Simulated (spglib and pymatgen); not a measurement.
**CeCuSn in P6₃mc**

```cif
data_Ce2Cu2Sn2
_chemical_formula_sum 'Ce2 Cu2 Sn2'
_space_group_name_H-M_alt 'P63mc'
_space_group_IT_number 186
_space_group_name_Hall 'P 6c -2c'
_cell_length_a 4.58267
_cell_length_b 4.58267
_cell_length_c 7.68722
_cell_angle_alpha 90.000
_cell_angle_beta 90.000
_cell_angle_gamma 120.000
loop_
_atom_site_label
_atom_site_type_symbol
_atom_site_symmetry_multiplicity
_atom_site_Wyckoff_symbol
_atom_site_fract_x
_atom_site_fract_y
_atom_site_fract_z
_atom_site_occupancy
Ce1 Ce 2 a 0.00000 0.00000 0.48770 1
Cu1 Cu 2 b 0.33333 0.66667 0.29465 1
Sn1 Sn 2 b 0.66667 0.33333 0.22530 1
```

**Question.** Decompose the zone-centre vibrations into irreducible representations and say which are IR or Raman active.

**Answer.** Point group 6mm, 6 atoms in the primitive cell, 18 modes. Γ = 3A1 + 3B1 + 3E1 + 3E2. Acoustic: A1 + E1. IR active: 2A1 + 2E1. Raman active: 2A1 + 2E1 + 3E2. Silent: 3B1. (Labels as in phonopy's character tables, standard setting.)

Structure: Materials Project mp-22683, relaxed with DFT. (spglib and pymatgen; tolerance 0.01 Å.)
